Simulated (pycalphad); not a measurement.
Source of the numbers: pycalphad with the COST 507 light-alloy database (1999); pressure 1 atm. No gas phase is included, though pure Mg would boil below 1570 K. These are 1990s assessments: newer ones move some temperatures and phases. Amounts are mole fractions of atoms.

Task: Give the equilibrium state of Mg-20.4Cr (wt.%) at 690 K.

Result: 
```
T = 690.00 K, P = 101325 Pa, N = 1 mol of atoms
G = -26750 J/mol, H = 10567 J/mol, S = 54.08 J/(mol K)  (SER reference)
chemical potentials (J/mol): Mg -27446, Cr -20941
phase             fraction      x(Mg)      x(Cr)
HCP_A3              0.8930     1.0000   3.06e-05
BCC_A2              0.1070   4.97e-05     1.0000
```

Task: Give the equilibrium state of Mg-20.4Cr (wt.%) at 1570 K.

Result: 
```
T = 1570.00 K, P = 101325 Pa, N = 1 mol of atoms
G = -92853 J/mol, H = 47668 J/mol, S = 89.50 J/(mol K)  (SER reference)
chemical potentials (J/mol): Mg -95178, Cr -73450
phase             fraction      x(Mg)      x(Cr)
LIQUID              0.8940     0.9988     0.0012
BCC_A2              0.1060   4.23e-05     1.0000
```

BCC_A2 is bcc; HCP_A3 is hcp.
